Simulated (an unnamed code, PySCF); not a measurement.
Caution: the highest occupied level lies above zero, so the state may not be bound. This triplet is an excited state, 1.86 eV above the relaxed singlet at the level frozen-core CCSD(T)/aug-cc-pVTZ // PBE0-D3(BJ)/def2-TZVPD (unnamed code).

Z-matrix (Å, degrees):
```
Al
F 1 1.7072
O 1 1.7660 2 115.58
H 3 0.9572 1 109.86 2 -99.74
```
Charge -1, spin multiplicity 3.

Give the total energy and highest occupied spin orbital at the level PBE0-D3(BJ)/def2-TZVPD (PySCF).


The total energy is -417.9785 Ha. The highest occupied spin orbital is 1.79 eV.
